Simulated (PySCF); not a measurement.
Gas-phase reaction: 3 Li₂O + 3 H₂O₂ → 6 LiOH + O₃

Method: PySCF energies plus ideal-gas RRHO corrections (1 bar). The comparison is the NASA 1993 polynomial table, which mixes measured and estimated data. After a fit of one offset per element over all species, the range-separated, M06-2X, PBE0/def2-QZVP and CCSD(T)/def2-TZVPP enthalpies, where run, lie to one side of the table for O₃ (+19 kJ/mol): a fault of the table's entry, another state or a shared error of the levels is possible; this was not checked at source. † marks an energy on the PBE0/def2-TZVP geometry and frequencies; other levels use their own. All species are closed-shell singlets. Strong static correlation: O₃. The table's entry may be an old estimate for Li₂O, LiOH (not checked at source).

PBE/def2-TZVP† gives ΔH°(298 K) = -386.9 kJ.

Question: What does PBE/def2-SVP give, and where does the table lie?

Answer: PBE/def2-SVP: -322.6 kJ. Table: -354.3 kJ.
